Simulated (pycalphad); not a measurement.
Source of the numbers: pycalphad with the COST 507 light-alloy database (1999); pressure 1 atm. These are 1990s assessments: newer ones move some temperatures and phases. Kinetics are ignored, which matters at the lower temperatures.

Molar enthalpy of Al-96.2Ti (wt.%) in equilibrium (SER reference):

```csv
T (°C),H (kJ/mol),phases
2327,93.63,liquid
2227,89.09,liquid
2127,84.56,liquid
2027,80.03,liquid
1927,75.49,liquid
1827,70.96,liquid
1777,68.69,liquid
1727,66.42,liquid
1677,49.25,bcc
1627,47.39,bcc
1527,43.78,bcc
1427,40.31,bcc
1327,36.95,bcc
1227,33.71,bcc
1127,30.57,bcc
1027,27.50,bcc
927,20.33,hcp
827,16.91,hcp
727,13.58,hcp
627,10.34,hcp
527,7.19,hcp
427,4.14,hcp
327,1.19,hcp
227,-1.66,hcp
```

Cooling from 1727 °C to 1677 °C, across the freezing range, releases 17.2 kJ/mol, or 369 J/g. The slope is 45 J/(mol K) in the liquid and 37 J/(mol K) just below the solidus, where it includes any heat of precipitation. Liquidus 1691 °C, solidus 1688 °C. Changes were sought between steps of 50 K, so a narrower field can be missed.
